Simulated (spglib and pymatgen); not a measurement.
PrCu4Pd in P-6m2

Space group P-6m2 (No. 187); a = b = 5.125 Å, c = 4.188 Å, α = β = 90.00°, γ = 120.00°

```json
[
 {"atom": "Pr", "site": "1e", "symmetry": "-6m2", "x": "0.6667", "y": "0.3333", "z": "0.0000"},
 {"atom": "Cu", "site": "1c", "symmetry": "-6m2", "x": "0.3333", "y": "0.6667", "z": "0.0000"},
 {"atom": "Cu", "site": "3k", "symmetry": "mm2", "x": "0.1702", "y": "0.3404", "z": "0.5000"},
 {"atom": "Pd", "site": "1a", "symmetry": "-6m2", "x": "0.0000", "y": "0.0000", "z": "0.0000"}
]
```

The cell is strained by -2 % along [001]; perpendicular directions and fractional coordinates are kept.

Question: Give the symmetry of the changed crystal and its independent sites.

Answer: Hexagonal, point group -6m2 (order 12, from 12), Pearson symbol hP6. Geometry alone; nothing is said of energy. Sites in one of the equivalent settings:

Space group P-6m2 (No. 187); a = b = 5.1249 Å, c = 4.1039 Å, α = β = 90.00°, γ = 120.00°

```csv
atom,site,symmetry,x,y,z
Pr,1e,-6m2,0.6667,0.3333,0.0000
Cu,1c,-6m2,0.3333,0.6667,0.0000
Cu,3k,mm2,0.1702,0.3404,0.5000
Pd,1a,-6m2,0.0000,0.0000,0.0000
```

Coordinates from mp-1219996 of the Materials Project (computed, not measured). By spglib and pymatgen, symprec 0.01 Å.
